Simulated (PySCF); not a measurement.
Gas-phase reaction: 3 InHCl2 + 2 N + 4 H ⇌ 2 InCl3.NH3 + InH

Method: PySCF energies plus ideal-gas RRHO corrections (1 bar). † marks an energy on the PBE0/def2-TZVP geometry and frequencies; other levels use their own. MP2 freezes the core. Open shells (unrestricted): N (multiplicity 4), H (multiplicity 2); the rest are closed-shell singlets. B3LYP is the form with VWN-RPA correlation. In: scalar-relativistic def2 core potential, no spin-orbit coupling. Adducts (InCl3.NH3) have no counterpoise correction, and HF, PBE, BLYP, B3LYP and PBE0 lack dispersion. InHCl2, InCl3.NH3, InH: computed as isolated molecules; such fragments, hydroxides, amides, oligomers or adducts are transient or little studied in the gas. MP2 isn't extrapolated to the basis-set limit; its ΔH°(298 K) is -1955.1 kJ in def2-SVP and -2046.2 kJ in def2-TZVPP. The harmonic model lacks anharmonicity and excited electronic states, which grow with temperature; levels with a mode under 35 cm⁻¹ are left out. Soft modes under 120 cm⁻¹ make the harmonic entropy rough for InHCl2, InCl3.NH3.

```tsv
level	ΔE electronic, kJ	ΔH°(298 K), kJ	ΔS°(298 K), J/K	ΔG°(600 K), kJ
B3LYP/def2-TZVP†	-2208	-2065	-681	-1650
BLYP/def2-TZVP†	-2205	-2062	-681	-1647
HF/def2-TZVP†	-1487	-1344	-681	-929
MP2/def2-SVP†	-2098	-1955	-681	-1540
MP2/def2-TZVPP†	-2189	-2046	-681	-1631
PBE/def2-SVP	-2261	-2123	-683	-1708
PBE/def2-TZVP†	-2234	-2092	-681	-1677
PBE0/def2-QZVP†	-2196	-2053	-681	-1638
PBE0/def2-TZVP	-2186	-2043	-681	-1628
ωB97M-V/def2-TZVP†	-2224	-2081	-681	-1666
```
ΔH° is lowest at PBE/def2-SVP and highest at HF/def2-TZVP†. No reference value is set beside these.
